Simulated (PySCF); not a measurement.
Gas-phase reaction: c-Si₃H₆ + 4 SiCl₃NH₂ → 6 SiHCl₂ + Si(NH₂)₄

Energies from PySCF (xtb for GFN2), thermal terms from the rigid-rotor harmonic-oscillator model, ideal gas at 1 bar. † marks an energy on the PBE0/def2-TZVP geometry and frequencies; other levels use their own. MP2 freezes the core. Open shells (unrestricted): SiHCl₂ (multiplicity 2); the rest are closed-shell singlets. GFN2 has no spin-polarisation term. B3LYP is the form with VWN-RPA correlation. c-Si₃H₆, SiCl₃NH₂, SiHCl₂, Si(NH₂)₄: computed as isolated molecules; such fragments, hydroxides, amides, oligomers or adducts are transient or little studied in the gas. MP2 isn't extrapolated to the basis-set limit.

GFN2-xTB gives ΔH°(298 K) = 597 kJ.

What do B3LYP/def2-TZVP†, MP2/def2-TZVPP†, M06-2X/def2-TZVP† give?

B3LYP/def2-TZVP†: 750 kJ; MP2/def2-TZVPP†: 880 kJ; M06-2X/def2-TZVP†: 805 kJ. For scale, ΔH°(298 K) is 597 kJ at this level, 891 kJ at ωB97M-V/def2-TZVP†, and runs from 583 to 929 kJ over the 18 levels computed († marks an energy on the PBE0/def2-TZVP geometry).
